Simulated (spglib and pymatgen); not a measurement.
# C: one structure

An unreduced description of a crystal follows.

```
CELL_PARAMETERS angstrom
      3.96328    -1.60373     0.11732
      1.91653    -0.87284     1.28826
     -3.03369    -7.54072    -0.59590
ATOMIC_POSITIONS crystal
  C  0.99171 0.80612 0.15683
  C  0.65823 0.80612 0.15683
  C  0.49171 0.80612 0.68859
  C  0.15823 0.80612 0.68859
```

Q: Reduce this cell to its standard setting and name the space group.

A: Orthorhombic, point group mmm, Pearson symbol oS8; the primitive cell holds 4 atoms. Sites, in one of the equivalent choices of origin:

Space group Cmme (No. 67); a = 2.4667 Å, b = 4.2771 Å, c = 8.1499 Å, α = β = γ = 90.00°

```json
[
 {"atom": "C", "site": "8m", "symmetry": "m..", "x": "0.0000", "y": "0.5833", "z": "0.2341"}
]
```

The structure is the DFT-relaxed one (GGA, GGA+U or r2SCAN) of Materials Project entry mp-568363. Analysis: spglib and pymatgen, 0.01 Å.
